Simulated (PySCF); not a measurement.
Isomers of C3H4O2. Isolated molecules, 0 K electronic values unless said otherwise. One relaxed conformer stands for each flexible species; it need not be the lowest. Strings in code marks are SMILES. All members: neutral, multiplicity 1. Level: B3LYP-D3(BJ)/def2-TZVP (PySCF), beside PBE-D3(BJ)/def2-TZVP // B3LYP-D3(BJ)/def2-TZVP (PySCF) at the same geometries. B3LYP has the VWN-RPA correlation part, as in Gaussian. 

```
species                                                    HOMO–LUMO gap, PBE (eV)  HOMO–LUMO gap, B3LYP-D3(BJ) (eV)
---------------------------------------------------------  -----------------------  --------------------------------
`OCC1=CO1` (H–O–C–C torsion -60°, O–C–C–O torsion 173°)                       3.24                              5.30
`O=CCC=O` (O–C–C–C torsion -70°, C–C–C–O torsion -126°)                       3.29                              5.48
`O=C=CCO` (C–C–C–O torsion -114°, C–C–O–H torsion 55°)                        3.57                              5.46
`O=C[C@@H]1CO1` (O–C–C–O torsion 155°)                                        3.71                              5.99
`O/C=C1\CO1` (H–O–C–C torsion 180°)                                           4.59                          withheld
`OC1(O)C=C1` (H–O–C–O torsion -53°, O–C–O–H torsion -53°)                     4.67                              6.78
```

Q: Fit y = a + b·x, y being the HOMO–LUMO gap at the first level, to the 5 complete rows by least squares, with x = the PBE value in eV. Give a, b and the rms residual, and predict the withheld value.

A: Means of the 5 rows: x̄ = 3.696, ȳ = 5.802 eV. Σ(x − x̄)² = 1.3375 and Σ(x − x̄)(y − ȳ) = 1.3579, so b = 1.015 and a = ȳ − b·x̄ = 2.051 eV. The rms residual is 0.131 eV. At x = 4.59 the line gives 6.71 eV. The run for `O/C=C1\CO1` (H–O–C–C torsion 180°) gave 6.23 eV, so the line is off by 0.48 eV, more than twice the rms residual.

Codes: PySCF.
